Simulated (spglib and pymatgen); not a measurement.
## LaSi2Ni in Cmcm

Space group Cmcm (No. 63); a = 4.2298 Å, b = 16.6191 Å, c = 4.0898 Å, α = β = γ = 90.00°

```tsv
atom	site	symmetry	x	y	z
La	4c	m2m	0.0000	0.1079	0.2500
Si	4c	m2m	0.0000	0.4590	0.2500
Si	4c	m2m	0.0000	0.2499	0.7500
Ni	4c	m2m	0.0000	0.3178	0.2500
```

Task: Describe the stacking of atomic layers parallel to (001) and the surface mesh of an ideal cut.

Result: Surface mesh 4.230 Å × 8.574 Å, angle 104.3°, area 35.15 Å². The stacking repeats (up to a lateral shift) every 4.090 Å. Layers (atoms within 0.1 Å grouped), per mesh:

```json
[
 {"layer": "1", "height (Å)": "0.00", "atoms": "La Ni Si2", "gap to next (Å)": "2.04"},
 {"layer": "2", "height (Å)": "2.04", "atoms": "La Ni Si2", "gap to next (Å)": "2.04"}
]
```

Coordinates from mp-1079037 of the Materials Project (computed, not measured). Worked out with spglib and pymatgen to 0.01 Å.
